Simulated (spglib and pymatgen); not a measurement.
Space group Pbam (No. 55); a = 5.9255 Å, b = 11.4881 Å, c = 3.5326 Å, α = β = γ = 90.00°

```tsv
atom	site	symmetry	x	y	z
Er	4h	..m	0.1315	0.1488	0.5000
B	4g	..m	0.2909	0.3129	0.0000
B	4g	..m	0.3640	0.4694	0.0000
B	4g	..m	0.4779	0.1928	0.0000
B	4g	..m	0.3875	0.0471	0.0000
Rh	4h	..m	0.1425	0.4052	0.5000
```

**Question.** List all atoms of the conventional cell.

**Answer.** 24 atoms, in fractional coordinates:

```json
[
 {"atom": "Er", "x": "0.1315", "y": "0.1488", "z": "0.5000"},
 {"atom": "Er", "x": "0.3685", "y": "0.6488", "z": "0.5000"},
 {"atom": "Er", "x": "0.6315", "y": "0.3512", "z": "0.5000"},
 {"atom": "Er", "x": "0.8685", "y": "0.8512", "z": "0.5000"},
 {"atom": "B", "x": "0.2091", "y": "0.8129", "z": "0.0000"},
 {"atom": "B", "x": "0.2909", "y": "0.3129", "z": "0.0000"},
 {"atom": "B", "x": "0.7091", "y": "0.6871", "z": "0.0000"},
 {"atom": "B", "x": "0.7909", "y": "0.1871", "z": "0.0000"},
 {"atom": "B", "x": "0.1360", "y": "0.9694", "z": "0.0000"},
 {"atom": "B", "x": "0.3640", "y": "0.4694", "z": "0.0000"},
 {"atom": "B", "x": "0.6360", "y": "0.5306", "z": "0.0000"},
 {"atom": "B", "x": "0.8640", "y": "0.0306", "z": "0.0000"},
 {"atom": "B", "x": "0.0221", "y": "0.6928", "z": "0.0000"},
 {"atom": "B", "x": "0.4779", "y": "0.1928", "z": "0.0000"},
 {"atom": "B", "x": "0.5221", "y": "0.8072", "z": "0.0000"},
 {"atom": "B", "x": "0.9779", "y": "0.3072", "z": "0.0000"},
 {"atom": "B", "x": "0.1125", "y": "0.5471", "z": "0.0000"},
 {"atom": "B", "x": "0.3875", "y": "0.0471", "z": "0.0000"},
 {"atom": "B", "x": "0.6125", "y": "0.9529", "z": "0.0000"},
 {"atom": "B", "x": "0.8875", "y": "0.4529", "z": "0.0000"},
 {"atom": "Rh", "x": "0.1425", "y": "0.4052", "z": "0.5000"},
 {"atom": "Rh", "x": "0.3575", "y": "0.9052", "z": "0.5000"},
 {"atom": "Rh", "x": "0.6425", "y": "0.0948", "z": "0.5000"},
 {"atom": "Rh", "x": "0.8575", "y": "0.5948", "z": "0.5000"}
]
```

Structure: Materials Project mp-13342, relaxed with DFT. (spglib and pymatgen; tolerance 0.01 Å.)
